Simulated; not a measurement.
The pair A = FH2Sb (SMILES [F][SbH2]) (first 4 atoms), B = FH2Sb (SMILES [F][SbH2]); geometry from B3LYP-D3(BJ)/def2-TZVP.
(charge 0, multiplicity 1):
```
atom    x (Å)    y (Å)    z (Å)
----  -------  -------  -------
F      1.0039  -0.0292   0.9128
Sb    -0.7070  -0.0093  -0.0477
H     -1.1484  -1.5950   0.4409
H      0.0398  -0.6568  -1.4681
F     -1.0028   0.1267   2.8331
Sb     0.6735  -0.2379   3.7855
H      0.7936  -1.8552   3.2215
H     -0.1936  -0.7897   5.1776
```

Frozen-core correlation. Filled d and f shells under p-block atoms count as core.

The values were computed with an electronic-structure code. Each number belongs to the level named beside it. In def2 rows elements past Kr take small-core potentials, without spin–orbit coupling.

Total energies (hartree), monomers frozen at their geometry in the pair:

| structure | HF/def2-SVPD | B3LYP/def2-TZVPPD | MP2/def2-SVPD |
|---|---|---|---|
| AB | -679.5660165 | -682.8821697 | -680.1875743 |
| A in the pair's basis | -339.7789707 | -341.4375130 | -340.0886504 |
| B in the pair's basis | -339.7789689 | -341.4375118 | -340.0886491 |
| A | -339.7783208 | -341.4373952 | -340.0865198 |
| B | -339.7783191 | -341.4373941 | -340.0865184 |

Question: Work out the interaction energy without and with the counterpoise correction, and the superposition error, for each level.

Answer: 
E(AB) − E(A) − E(B), times 627.509 kcal/mol, with the monomers in their own basis and then in the pair's basis:
- HF/def2-SVPD: -5.88 uncorrected, -5.07 corrected; the monomers gain 0.82 kcal/mol from borrowed functions
- B3LYP/def2-TZVPPD: -4.63 uncorrected, -4.48 corrected; the monomers gain 0.15 kcal/mol from borrowed functions
- MP2/def2-SVPD: -9.12 uncorrected, -6.45 corrected; the monomers gain 2.67 kcal/mol from borrowed functions
